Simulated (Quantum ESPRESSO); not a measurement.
**MnCo: energy against a fixed spin moment**

Wanted: E(M) for MnCo from a parallel start.

Program: Quantum ESPRESSO 7.5. Level of theory: PBE; plane waves with GBRV 1.5 PBE potentials, no spin-orbit coupling. Results are calculated unless marked as measured.

## (1) Starting point

It takes space group Pm-3m (No. 221, cubic). The conventional cell has a = 2.854 Å, b = 2.854 Å, c = 2.854 Å, α = 90.00°, β = 90.00°, γ = 90.00°. Nearest to Mn lie 8 Co at 2.47 Å. Nearest to Co lie 8 Mn at 2.47 Å. Farther neighbours are not listed.

The cell comes from Materials Project 2023-11-01, a database of computed structures, and need not be the stable phase.

## (2) No moment imposed

The input, pw.in:

```
&CONTROL
  calculation = 'scf'
  prefix = 'pwscf'
  outdir = './tmp'
  pseudo_dir = './pseudo'
  disk_io = 'nowf'
  tprnfor = .true.
  tstress = .true.
/
&SYSTEM
  ibrav = 0
  celldm(1) = 8
  nat = 2
  ntyp = 2
  ecutwfc = 40
  ecutrho = 280
  nbnd = 26
  occupations = 'smearing'
  smearing = 'fd'
  degauss = 0.00367493
  nspin = 2
  starting_magnetization(1) = 0.2333
  starting_magnetization(2) = 0.1176
/
&ELECTRONS
  conv_thr = 4d-09
  electron_maxstep = 150
  mixing_beta = 0.3
/
ATOMIC_SPECIES
Mn     54.9380 mn_pbe_v1.5.uspp.F.UPF
Co     58.9332 co_pbe_v1.2.uspp.F.UPF
CELL_PARAMETERS alat
   0.6740653086540    0.0000000000000    0.0000000000000
   0.0000000000000    0.6740653086540    0.0000000000000
   0.0000000000000    0.0000000000000    0.6740653086540
ATOMIC_POSITIONS crystal
Mn      0.0000000000    0.0000000000    0.0000000000
Co      0.5000000000    0.5000000000    0.5000000000
K_POINTS automatic
10 10 10 0 0 0
```

Launch:

```
$ OMP_NUM_THREADS=1 mpirun -n 2 pw.x -nk 2 -in pw.in > pw.out
```

The program printed:

```text
Program PWSCF v.7.5 starts

     Message from routine setup:
     using ibrav=0 with symmetry is DISCOURAGED, use correct ibrav instead

     K-points division:     npool     =       2
     Subspace diagonalization in iterative solution of the eigenvalue problem:

     G-vector sticks info
     --------------------
     sticks:   dense  smooth     PW     G-vecs:    dense   smooth      PW
     Sum         657     373    121                12533     5377    1021

     Using Slab Decomposition

     bravais-lattice index     =            0
     lattice parameter (alat)  =       8.0000  a.u.
     unit-cell volume          =     156.8108 (a.u.)^3
     number of atoms/cell      =            2
     number of atomic types    =            2
     number of electrons       =        32.00
     number of Kohn-Sham states=           26
     kinetic-energy cutoff     =      40.0000  Ry
     charge density cutoff     =     280.0000  Ry
     scf convergence threshold =      4.0E-09
     mixing beta               =       0.3000
     number of iterations used =            8  plain     mixing
     Exchange-correlation= SLA  PW   PBE  PBE
                           (   1   4   3   4   0   0   0)

     celldm(1)=   8.000000  celldm(2)=   0.000000  celldm(3)=   0.000000
     celldm(4)=   0.000000  celldm(5)=   0.000000  celldm(6)=   0.000000

     crystal axes: (cart. coord. in units of alat)
               a(1) = (   0.674065   0.000000   0.000000 )
               a(2) = (   0.000000   0.674065   0.000000 )
               a(3) = (   0.000000   0.000000   0.674065 )

     reciprocal axes: (cart. coord. in units 2 pi/alat)
               b(1) = (  1.483536  0.000000  0.000000 )
               b(2) = (  0.000000  1.483536  0.000000 )
               b(3) = (  0.000000  0.000000  1.483536 )

     PseudoPot. # 1 for Mn read from file:
     mn_pbe_v1.5.uspp.F.UPF
     Pseudo is Ultrasoft + core correction, Zval = 15.0
     Generated by new atomic code, or converted to UPF format
     Using radial grid of  859 points,  6 beta functions with:
                l(1) =   0
                l(2) =   0
                l(3) =   1
                l(4) =   1
                l(5) =   2
                l(6) =   2
     Q(r) pseudized with  8 coefficients,  rinner =    0.950   0.950   0.950
                                                       0.950   0.950

     PseudoPot. # 2 for Co read from file:
     co_pbe_v1.2.uspp.F.UPF
     Pseudo is Ultrasoft + core correction, Zval = 17.0
     Generated by new atomic code, or converted to UPF format
     Using radial grid of  863 points,  6 beta functions with:
                l(1) =   0
                l(2) =   0
                l(3) =   1
                l(4) =   1
                l(5) =   2
                l(6) =   2
     Q(r) pseudized with  8 coefficients,  rinner =    1.200   1.200   1.200
                                                       1.200   1.200

     atomic species   valence    mass     pseudopotential
     Mn               15.00    54.93800     Mn( 1.00)
     Co               17.00    58.93320     Co( 1.00)

     Starting magnetic structure
     atomic species   magnetization
     Mn              0.233
     Co              0.118

     48 Sym. Ops., with inversion, found

   Cartesian axes

     site n.     atom                  positions (alat units)
         1        Mn     tau(   1) = (   0.0000000   0.0000000   0.0000000  )
         2        Co     tau(   2) = (   0.3370327   0.3370327   0.3370327  )

     number of k points=    56  Fermi-Dirac smearing, width (Ry)=  0.0037
                       cart. coord. in units 2pi/alat
        k(    1) = (   0.0000000   0.0000000   0.0000000), wk =   0.0010000
        k(    2) = (   0.0000000   0.0000000   0.1483536), wk =   0.0060000
        k(    3) = (   0.0000000   0.0000000   0.2967072), wk =   0.0060000
        k(    4) = (   0.0000000   0.0000000   0.4450607), wk =   0.0060000
        k(    5) = (   0.0000000   0.0000000   0.5934143), wk =   0.0060000
        [... 51 further k-points ...]

     Dense  grid:    12533 G-vectors     FFT dimensions: (  30,  30,  30)

     Smooth grid:     5377 G-vectors     FFT dimensions: (  24,  24,  24)

     Check: negative core charge=   -0.000067
     Generating pointlists ...
     new r_m :   0.2408 (alat units)  1.9264 (a.u.) for type    1
     new r_m :   0.2408 (alat units)  1.9264 (a.u.) for type    2

     Initial potential from superposition of free atoms

     starting charge      30.4999, renormalised to      32.0000
     Starting wfcs are   26 randomized atomic wfcs

     Self-consistent Calculation

     iteration #  1     ecut=    40.00 Ry     beta= 0.30
     Davidson diagonalization with overlap
     ethr =  1.00E-02,  avg # of iterations =  3.6

     total energy              =    -506.31498097 Ry
     estimated scf accuracy    <      11.34180133 Ry

     total magnetization       =     3.31 Bohr mag/cell
     absolute magnetization    =     3.32 Bohr mag/cell

     iteration #  2     ecut=    40.00 Ry     beta= 0.30
     Davidson diagonalization with overlap
     ethr =  1.00E-02,  avg # of iterations =  2.1

     total energy              =    -508.44815577 Ry
     estimated scf accuracy    <      19.41324547 Ry

     total magnetization       =     1.01 Bohr mag/cell
     absolute magnetization    =     1.07 Bohr mag/cell

     iteration #  3     ecut=    40.00 Ry     beta= 0.30
     Davidson diagonalization with overlap
     ethr =  1.00E-02,  avg # of iterations =  2.0

     total energy              =    -509.67660414 Ry
     estimated scf accuracy    <       0.07438999 Ry

     total magnetization       =     4.11 Bohr mag/cell
     absolute magnetization    =     4.16 Bohr mag/cell

     [... further iterations left out ...]

     iteration # 13     ecut=    40.00 Ry     beta= 0.30
     Davidson diagonalization with overlap
     ethr =  4.41E-09,  avg # of iterations =  1.5

     total energy              =    -509.69679273 Ry
     estimated scf accuracy    <       0.00000030 Ry

     total magnetization       =     4.05 Bohr mag/cell
     absolute magnetization    =     4.22 Bohr mag/cell

     iteration # 14     ecut=    40.00 Ry     beta= 0.30
     Davidson diagonalization with overlap
     ethr =  9.39E-10,  avg # of iterations =  1.0

     total energy              =    -509.69679269 Ry
     estimated scf accuracy    <       0.00000094 Ry

     total magnetization       =     4.05 Bohr mag/cell
     absolute magnetization    =     4.22 Bohr mag/cell

     iteration # 15     ecut=    40.00 Ry     beta= 0.30
     Davidson diagonalization with overlap
     ethr =  9.39E-10,  avg # of iterations =  1.0

     total energy              =    -509.69679274 Ry
     estimated scf accuracy    <       0.00000004 Ry

     total magnetization       =     4.05 Bohr mag/cell
     absolute magnetization    =     4.22 Bohr mag/cell

     iteration # 16     ecut=    40.00 Ry     beta= 0.30
     Davidson diagonalization with overlap
     ethr =  1.13E-10,  avg # of iterations =  1.0

     Magnetic moment per site  (integrated on atomic sphere of radius R)
     atom   1 (R=0.241)  charge= 13.2477  magn=  2.7551
     atom   2 (R=0.241)  charge= 15.5885  magn=  1.2939

     End of self-consistent calculation

     Number of k-points >= 100: set verbosity='high' to print the bands.

     the Fermi energy is    17.7426 ev

!    total energy              =    -509.69679275 Ry
     estimated scf accuracy    <          3.9E-10 Ry
     smearing contrib. (-TS)   =      -0.00096030 Ry
     internal energy E=F+TS    =    -509.69583244 Ry

     The total energy is F=E-TS. E is the sum of the following terms:
     one-electron contribution =    -246.38707279 Ry
     hartree contribution      =     142.26131631 Ry
     xc contribution           =     -59.28348006 Ry
     ewald contribution        =    -346.28659590 Ry

     total magnetization       =     4.05 Bohr mag/cell
     absolute magnetization    =     4.22 Bohr mag/cell

     convergence has been achieved in  16 iterations

     Forces acting on atoms (cartesian axes, Ry/au):

     atom    1 type  1   force =     0.00000000    0.00000000    0.00000000
     atom    2 type  2   force =     0.00000000    0.00000000    0.00000000

     Total force =     0.000000     Total SCF correction =     0.000000

     Computing stress (Cartesian axis) and pressure

          total   stress  (Ry/bohr**3)                   (kbar)     P=       -5.57
  -0.00003784   0.00000000   0.00000000           -5.57        0.00        0.00
   0.00000000  -0.00003784   0.00000000            0.00       -5.57        0.00
   0.00000000   0.00000000  -0.00003784            0.00        0.00       -5.57

=------------------------------------------------------------------------------=
   JOB DONE.
=------------------------------------------------------------------------------=
```

Wall time 24 s (2 MPI ranks of Arm Neoverse V1, shared host); peak memory 0.17 GiB; 47 s of CPU time.

Spin moment in the atom's sphere by atom:

```
atom  spin moment in the atom's sphere (μB)
 Mn1                                   2.76
 Co2                                   1.29
```

Read from the output:

- smearing term TS: 0.01307 eV
- pressure: -0.5566 GPa
- magnetization: 4.049 μB
- absolute magnetization: 4.219 μB
- final state: ferromagnetic

## (3) Moment fixed at 0 μB

The two spin channels are filled to separate Fermi energies, so that the total moment meets the target. Half of the up one less the down one is the slope dE/dM.

pw.in: that of step 2 with these lines changed.

```diff
@@ -21,4 +21,5 @@
   nspin = 2
-  starting_magnetization(1) = 0.2333
-  starting_magnetization(2) = 0.1176
+  starting_magnetization(1) = 0.0117
+  starting_magnetization(2) = 0.0059
+  tot_magnetization = 0
 /
```

The program printed:

```text
     [... lines left out ...]
Program PWSCF v.7.5 starts
     [... lines left out ...]
     number of atoms/cell      =            2
     [... lines left out ...]
     number of electrons       =        32.00 (up:  16.00, down:  16.00)
     number of Kohn-Sham states=           26
     kinetic-energy cutoff     =      40.0000  Ry
     charge density cutoff     =     280.0000  Ry
     scf convergence threshold =      4.0E-09
     [... lines left out ...]
     48 Sym. Ops., with inversion, found
     [... lines left out ...]
     number of k points=    56  Fermi-Dirac smearing, width (Ry)=  0.0037
     [... lines left out ...]
     iteration # 24     ecut=    40.00 Ry     beta= 0.30
     [... lines left out ...]
     Magnetic moment per site  (integrated on atomic sphere of radius R)
     atom   1 (R=0.241)  charge= 13.2451  magn= -0.0004
     atom   2 (R=0.241)  charge= 15.5748  magn=  0.0004
     [... lines left out ...]
     the spin up/dw Fermi energies are    17.7396   17.7397 ev
!    total energy              =    -509.62967622 Ry
     estimated scf accuracy    <          1.0E-10 Ry
     smearing contrib. (-TS)   =      -0.00387640 Ry
     [... lines left out ...]
     total magnetization       =    -0.00 Bohr mag/cell
     absolute magnetization    =     0.00 Bohr mag/cell
     convergence has been achieved in  24 iterations
     [... lines left out ...]
     Total force =     0.000000     Total SCF correction =     0.000000
     [... lines left out ...]
          total   stress  (Ry/bohr**3)                   (kbar)     P=     -173.30
     [... lines left out ...]
```

Run time: 35 s. Hardware: 2 MPI ranks; peak memory 0.17 GiB.

Numbers from this step:

- magnetization: 0 μB
- absolute magnetization: 0 μB
- half the difference of the two Fermi energies: 0 meV
- largest moment: 0 μB

## (4) Moment fixed at 0.911 μB

pw.in: that of step 3 with these lines changed.

```diff
@@ -21,5 +21,5 @@
   nspin = 2
-  starting_magnetization(1) = 0.0117
-  starting_magnetization(2) = 0.0059
-  tot_magnetization = 0
+  starting_magnetization(1) = 0.0386
+  starting_magnetization(2) = 0.0195
+  tot_magnetization = 0.911
 /
```

The program printed:

```text
     [... lines left out ...]
Program PWSCF v.7.5 starts
     [... lines left out ...]
     number of atoms/cell      =            2
     [... lines left out ...]
     number of electrons       =        32.00 (up:  16.46, down:  15.54)
     number of Kohn-Sham states=           26
     kinetic-energy cutoff     =      40.0000  Ry
     charge density cutoff     =     280.0000  Ry
     scf convergence threshold =      4.0E-09
     [... lines left out ...]
     48 Sym. Ops., with inversion, found
     [... lines left out ...]
     number of k points=    56  Fermi-Dirac smearing, width (Ry)=  0.0037
     [... lines left out ...]
     iteration # 23     ecut=    40.00 Ry     beta= 0.30
     [... lines left out ...]
     Magnetic moment per site  (integrated on atomic sphere of radius R)
     atom   1 (R=0.241)  charge= 13.2436  magn=  0.9695
     atom   2 (R=0.241)  charge= 15.5803  magn= -0.0680
     [... lines left out ...]
     the spin up/dw Fermi energies are    17.6592   17.8911 ev
!    total energy              =    -509.63321217 Ry
     estimated scf accuracy    <          1.6E-10 Ry
     smearing contrib. (-TS)   =      -0.00446284 Ry
     [... lines left out ...]
     total magnetization       =     0.91 Bohr mag/cell
     absolute magnetization    =     1.11 Bohr mag/cell
     convergence has been achieved in  23 iterations
     [... lines left out ...]
     Total force =     0.000000     Total SCF correction =     0.000000
     [... lines left out ...]
          total   stress  (Ry/bohr**3)                   (kbar)     P=     -151.03
     [... lines left out ...]
```

Elapsed: 33 s, on 2 MPI ranks; peak memory 0.17 GiB.

Spin moment in the atom's sphere by atom:

```
atom  spin moment in the atom's sphere (μB)
 Mn1                                  0.970
 Co2                                 -0.068
```

Read from the output:

```
magnetization                                 : 0.911 μB
absolute magnetization                        : 1.112 μB
half the difference of the two Fermi energies : -116 meV
```

## (5) Moment fixed at 1.822 μB

pw.in: that of step 4 with these lines changed.

```diff
@@ -16,3 +16,3 @@
   ecutrho = 280
-  nbnd = 26
+  nbnd = 27
   occupations = 'smearing'
@@ -21,5 +21,5 @@
   nspin = 2
-  starting_magnetization(1) = 0.0386
-  starting_magnetization(2) = 0.0195
-  tot_magnetization = 0.911
+  starting_magnetization(1) = 0.0773
+  starting_magnetization(2) = 0.039
+  tot_magnetization = 1.822
 /
```

The program printed:

```text
     [... lines left out ...]
Program PWSCF v.7.5 starts
     [... lines left out ...]
     number of atoms/cell      =            2
     [... lines left out ...]
     number of electrons       =        32.00 (up:  16.91, down:  15.09)
     number of Kohn-Sham states=           27
     kinetic-energy cutoff     =      40.0000  Ry
     charge density cutoff     =     280.0000  Ry
     scf convergence threshold =      4.0E-09
     [... lines left out ...]
     48 Sym. Ops., with inversion, found
     [... lines left out ...]
     number of k points=    56  Fermi-Dirac smearing, width (Ry)=  0.0037
     [... lines left out ...]
     iteration # 35     ecut=    40.00 Ry     beta= 0.30
     [... lines left out ...]
     Magnetic moment per site  (integrated on atomic sphere of radius R)
     atom   1 (R=0.241)  charge= 13.2416  magn=  1.8489
     atom   2 (R=0.241)  charge= 15.5921  magn= -0.0459
     [... lines left out ...]
     the spin up/dw Fermi energies are    17.6244   18.0847 ev
!    total energy              =    -509.64494408 Ry
     estimated scf accuracy    <          1.7E-09 Ry
     smearing contrib. (-TS)   =      -0.00394931 Ry
     [... lines left out ...]
     total magnetization       =     1.82 Bohr mag/cell
     absolute magnetization    =     2.11 Bohr mag/cell
     convergence has been achieved in  35 iterations
     [... lines left out ...]
     Total force =     0.000000     Total SCF correction =     0.000000
     [... lines left out ...]
          total   stress  (Ry/bohr**3)                   (kbar)     P=      -98.55
     [... lines left out ...]
```

It took 51 s on 2 MPI ranks; peak memory 0.17 GiB.

This step gave:

```
magnetization                                 : 1.822 μB
absolute magnetization                        : 2.109 μB
half the difference of the two Fermi energies : -230.1 meV
largest moment                                : 1.849 μB
```

(Part 1 of 2 ends here.)

[Logs and program files are shortened in this print: banners, set-up blocks, solver, clock and traceback lines can be left out without a mark of their own.]

[Logs are printed without paths, hosts, clocks, repeated set-up lines and the standing remarks that a program may print on its own settings, such as how far it seeks lower states.]

[Hosts, paths, dates, database ids (printed as entryN), source tags and the programs' standing remarks are cut or masked in the printed files.]

[Where a cell is said to come from a database of computed structures, the database is the Materials Project.]
